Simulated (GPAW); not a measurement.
# wurtzite (GaN)₁₋ₓ(InN)ₓ at x = 0.125: the N K absorption edge, part 3 of 3

Aim: the N K edge in wurtzite (GaN)₁₋ₓ(InN)ₓ at x = 0.125, one member of a composition series.

GPAW 26.7.0; X-ray absorption from dipole matrix elements to empty bands, plane-wave PAW LDA.

So far. Step 5 (Spectrum with XCH, N atom 2): Main maxima below 24 eV (height): 4.2 eV (2.27), 5.6 eV (3.08) and 22.7 eV (1.02). A K edge sees empty p states on the absorber. Step 5 (Spectrum with XCH, N atom 2): The total-energy difference is 402.50 eV. One term is added: -7.76 eV, since the hole is spin-paired here and a spin-polarised one costs that much less in the free atom (computed apart). The photon energy is then 394.74 eV.

### Step 7. Spectrum with XCH, Ga atom 1

The holes are 5.2 Å apart. The excited electron is kept in the cell, where it fills the lowest empty states and screens the hole. After the field has converged, empty bands are computed with the density fixed and the dipole matrix elements are summed.

The absorber has 1 N at 1.94 Å, 1 N at 1.95 Å and 2 N at 1.96 Å (tetrahedral).

xas.py reads:

```python
import numpy as np
from ase import Atoms
from ase.parallel import parprint, paropen
from gpaw import GPAW, PW, FermiDirac, Mixer, MixerDif, setup_paths
from gpaw.test import gen
setup_paths.insert(0, '.')
gen('Ga', name='fch1s', xcname='LDA', corehole=(1, 0, 1), write_xml=True)
from gpaw.mpi import world
world.barrier()

atoms = Atoms('GaNGaNInNGaNGaNGaNGaNGaN',
    cell=[[6.467, 0, 0],
     [0, 5.600586, 0],
     [0, 0, 5.24975]],
    scaled_positions=[[0.9945167, 0.9997554, 0.001355],
     [0.9847167, 0.3237138, 0.1297422],
     [0.9947975, 0.329849, 0.5006572],
     [0.9980262, 0.9984484, 0.6264015],
     [0.2498358, 0.5007058, 0.0022702],
     [0.2501018, 0.8581405, 0.1281781],
     [0.2499707, 0.840042, 0.5002009],
     [0.2495884, 0.4999549, 0.5960809],
     [0.5054391, 0.0000879, 0.0008586],
     [0.5151621, 0.3240294, 0.1295002],
     [0.5043017, 0.330121, 0.5002817],
     [0.5018841, 0.9987726, 0.6260657],
     [0.7500214, 0.499337, 0.0007362],
     [0.7497462, 0.8280279, 0.1255846],
     [0.7498882, 0.8314868, 0.5005781],
     [0.7495231, 0.5010821, 0.6266305]],
    pbc=True)
atoms.calc = calc = GPAW(legacy_gpaw=True, mode=PW(500, force_complex_dtype=True), xc='LDA', setups={0: 'fch1s'},
    kpts={'size': (3, 3, 3), 'gamma': True}, occupations=FermiDirac(0.04),
    charge=-1, mixer=Mixer(0.1, 5, 50), maxiter=150,
    convergence={'density': 0.0001, 'eigenstates': 1e-6}, txt='scf.txt')
energy = atoms.get_potential_energy() + calc.get_reference_energy()
ef = calc.get_fermi_level()
out = dict(energy=energy, fermi=ef, forces=atoms.get_forces().tolist())
parprint(f'all-electron energy {energy:.4f} eV, Fermi level {ef:.4f} eV')
ev = np.array([[calc.get_eigenvalues(k, s) for k in range(len(calc.get_ibz_k_points()))] for s in range(calc.get_number_of_spins())])
out['homo'], out['lumo'], out['counts'] = ev[ev < ef].max(), ev[ev > ef].min(), sorted(set((ev < ef).sum((0, 2)).tolist()))
out['filled'] = (ev[:, 0] < ef).sum(1).tolist()

from ase.units import Ha
from gpaw.xas import dipole_matrix_elements
nb = int(calc.get_number_of_electrons() / 2) + 99
top, nb = nb, nb + 8 + nb // 12
nscf = calc.fixed_density(kpts={'size': (4, 4, 4), 'gamma': True}, nbands=nb,
    convergence={'bands': top, 'eigenstates': 5e-3}, maxiter=60, txt='nscf.txt')
cell = atoms.cell.array
ops = [cell.T @ U.T @ np.linalg.inv(cell.T) for U in nscf.wfs.kd.symmetry.op_scc]
filled = [37]  # bands filled in the ground state, by spin
E = np.arange(-6, 30, 0.1)
fwhm = np.interp(E, [4, 25], [1.82, 3.5])
Y, X, zero, highest = 0, 0, 1e9, 1e9
for spin in range(nscf.get_number_of_spins()):
    wfs = nscf.wfs
    mine = wfs.bd.get_slice()  # this rank's bands
    A = dipole_matrix_elements(wfs.setups[0])
    eps = np.zeros((wfs.kd.nibzkpts, nb))
    d = np.zeros((3, A.shape[1], wfs.kd.nibzkpts, nb), complex)
    for kpt in wfs.kpt_u:
        if kpt.s == spin and 0 in kpt.P_ani:
            eps[kpt.k, mine] = kpt.eps_n * Ha
            d[:, :, kpt.k, mine] = (kpt.weight * wfs.nspins / 2) ** 0.5 * np.inner(A, kpt.P_ani[0])
    world.sum(eps)
    world.sum(d)
    T = np.einsum('amkn,bmkn->abkn', d, d.conj()).real
    T = sum(np.einsum('ai,ijkn,bj->abkn', R, T, R) for R in ops) / len(ops)
    empty = np.ones_like(eps, bool) & (np.arange(nb) >= filled[spin])
    zero, highest = min(zero, eps[empty].min()), min(highest, eps[:, top - 1].min())
    lines = [(eps, T, empty)] if spin == 0 else lines + [(eps, T, empty)]
for eps, T, empty in lines:
    f = np.einsum('aakn->akn', T).reshape(3, -1)
    x = eps.ravel() - zero
    w = np.interp(x, E, fwhm) / 2.35482
    g = np.exp(-0.5 * ((E[:, None] - x) / w) ** 2) / (w * (2 * np.pi) ** 0.5)
    Y = Y + (f * empty.ravel()) @ g.T
    X = X + (f * ~empty.ravel()) @ g.T
out.update(E=E.round(2).tolist(), xas=Y.tolist(), xes=X.tolist(), zero=zero, valid=highest - zero, nk=len(eps), nb=nb)
for i in range(0, len(E), 10):
    parprint(f'{E[i]:7.2f}', *(f'{v:10.3e}' for v in Y[:, i]))
import json
with paropen('out.json', 'w') as f:
    json.dump(out, f)
```

On the command line:

```sh
$ OMP_NUM_THREADS=1 mpirun -n 4 gpaw python xas.py
```

Numbers of over 12 decimals in the logs are rounded to 6 here.

What it wrote:

```text
Input parameters:
  charge: -1
  convergence: {density: 0.0001,
                eigenstates: 1e-06}
  kpts: {gamma: True,
         size: (3, 3, 3)}
  maxiter: 150
  mixer: {backend: pulay,
          beta: 0.1,
          method: separate,
          nmaxold: 5,
          weight: 50}
  mode: {ecut: 500.0,
         force_complex_dtype: True,
         name: pw}
  occupations: {fixmagmom: False,
[...]
*p    :     0.576803
*d    :     0.000000
--------------------------------

Diagonalizing with gridspacing h=0.050

state   all-electron     PAW
-------------------------------
4s:      -0.729245    -0.729478
4p:      -0.423197    -0.423398
*d:                   -0.111370
*f:                   -0.021469
-------------------------------
all-electron energy -530980.1822 eV, Fermi level 9.7231 eV
[...]
28.00  1.253e-07  1.203e-07  1.239e-07
  29.00  1.235e-07  1.148e-07  1.087e-07
[key lines of the parts left out:]
Converged after 16 iterations.
Dipole moment: (8.930947, 6.215255, -5.863555) |e|*Ang
Free energy:   -112.076865
Fermi level: 9.72309
```

Elapsed: 84 s, on 4 MPI ranks of Intel Xeon Platinum 8488C (Sapphire Rapids), shared host; peak memory 0.49 GiB; 5.6 min of CPU time.

The Ga K spectrum, Ga atom 1, excited-electron core hole (neutral cell) (energy from the bottom of the conduction band, which holds the excited electron; intensity scaled to a mean of 1 over the first 20 eV):

| E (eV) | isotropic | ε ∥ x | ε ∥ y | ε ∥ z |
| --- | --- | --- | --- | --- |
| -2.0 | 0.00 | 0.00 | 0.00 | 0.00 |
| -1.4 | 0.00 | 0.00 | 0.00 | 0.00 |
| -0.8 | 0.00 | 0.00 | 0.00 | 0.00 |
| -0.2 | 0.00 | 0.00 | 0.00 | 0.00 |
| 0.4 | 0.01 | 0.01 | 0.01 | 0.01 |
| 1.0 | 0.05 | 0.04 | 0.07 | 0.05 |
| 1.6 | 0.18 | 0.15 | 0.22 | 0.18 |
| 2.2 | 0.45 | 0.41 | 0.51 | 0.43 |
| 2.8 | 0.80 | 0.76 | 0.88 | 0.75 |
| 3.4 | 1.05 | 1.06 | 1.12 | 0.96 |
| 4.0 | 1.10 | 1.13 | 1.12 | 1.04 |
| 4.6 | 1.07 | 1.02 | 1.01 | 1.17 |
| 5.2 | 1.12 | 0.94 | 0.98 | 1.46 |
| 5.8 | 1.30 | 1.02 | 1.11 | 1.77 |
| 6.4 | 1.53 | 1.27 | 1.34 | 1.97 |
| 7.0 | 1.79 | 1.70 | 1.66 | 2.02 |
| 7.6 | 2.01 | 2.18 | 2.03 | 1.83 |
| 8.2 | 2.02 | 2.38 | 2.22 | 1.45 |
| 8.8 | 1.78 | 2.15 | 2.10 | 1.09 |
| 9.4 | 1.47 | 1.73 | 1.74 | 0.94 |
| 10.0 | 1.24 | 1.38 | 1.35 | 0.99 |
| 10.6 | 1.11 | 1.17 | 1.06 | 1.11 |
| 11.2 | 1.01 | 1.02 | 0.87 | 1.15 |
| 11.8 | 0.88 | 0.86 | 0.73 | 1.06 |
| 12.4 | 0.74 | 0.70 | 0.63 | 0.91 |
| 13.0 | 0.63 | 0.58 | 0.55 | 0.78 |
| 13.6 | 0.58 | 0.51 | 0.52 | 0.71 |
| 14.2 | 0.58 | 0.50 | 0.52 | 0.73 |
| 14.8 | 0.64 | 0.54 | 0.57 | 0.80 |
| 15.4 | 0.73 | 0.62 | 0.65 | 0.91 |
| 16.0 | 0.83 | 0.72 | 0.74 | 1.02 |
| 16.6 | 0.92 | 0.82 | 0.82 | 1.12 |
| 17.2 | 1.01 | 0.93 | 0.90 | 1.18 |
| 17.8 | 1.07 | 1.05 | 0.99 | 1.18 |
| 18.4 | 1.11 | 1.14 | 1.08 | 1.11 |
| 19.0 | 1.11 | 1.19 | 1.15 | 0.99 |
| 19.6 | 1.08 | 1.19 | 1.19 | 0.86 |
| 20.2 | 1.03 | 1.14 | 1.19 | 0.76 |
| 20.8 | 0.97 | 1.06 | 1.15 | 0.70 |
| 21.4 | 0.91 | 0.98 | 1.08 | 0.68 |
| 22.0 | 0.85 | 0.89 | 0.99 | 0.68 |
| 22.6 | 0.79 | 0.80 | 0.89 | 0.69 |
| 23.2 | 0.75 | 0.73 | 0.81 | 0.72 |
| 23.8 | 0.73 | 0.68 | 0.75 | 0.75 |
| 24.4 | 0.72 | 0.66 | 0.73 | 0.79 |
| 25.0 | 0.73 | 0.65 | 0.72 | 0.82 |
| 25.6 | 0.74 | 0.66 | 0.72 | 0.84 |

Main maxima below 25 eV (height): 8.0 eV (2.05) and 18.8 eV (1.11). 

The energy difference (zero at 10382 eV) isn't read as a photon energy: for so heavy an absorber the terms left out (the hole's spin, the functional's error) amount to tens of eV or more.

### Step 8. What came out

```
absorber and edge                               : N K, atom 2 of the ground-state input (counted from 1)
surroundings                                    : 2 Ga at 1.93 Å, 1 Ga at 1.95 Å and 1 In at 2.09 Å (distorted tetrahedral)
highest intensity below 16 eV                   : 5.6 eV above the zero, height 3.08
photon energy of the zero, with the added terms : 394.7 eV (raw 402.5 eV; LDA puts this hole about 4 eV below PBE, itself good to a few eV)
```

In words: The N K edge of atom 2, with 2 Ga at 1.93 Å, 1 Ga at 1.95 Å and 1 In at 2.09 Å (distorted tetrahedral), has its highest intensity of the first 16 eV at 5.6 eV above the zero, near 400 eV in photon energy (LDA puts this hole about 4 eV below PBE, itself good to a few eV), 3.1 times the mean level of the first 20 eV (Gaussian full width 0.9 eV up to 4 eV, rising linearly to 3.5 eV at 25 eV). At the N K edge of atom 2 polarisation matters most near 7.4 eV, where the curves differ by 0.8 on this scale. The holes are only 5.2 Å apart, so the shape is probably not converged with cell size; no larger cell was run here. The mesh is coarse (0.30 Å⁻¹ between points), so small maxima may be mesh ripples.

[Banner, clock and machine lines of the logs are left out without a mark of their own.]

[Logs are printed without paths, hosts, clocks, repeated set-up lines and the standing remarks that a program may print on its own settings, such as how far it seeks lower states.]

[Hosts, paths, dates, database ids (printed as entryN), source tags and the programs' standing remarks are cut or masked in the printed files.]

[Lists of maxima count a maximum above −3 eV only where it reaches 4 % of the highest in the window and stands out from its surroundings by 2 % of it (1.5 % where it reaches 55 %); shoulders and weaker maxima are passed over, and of the rest the first, up to two pre-edge ones and the few strongest are named.]
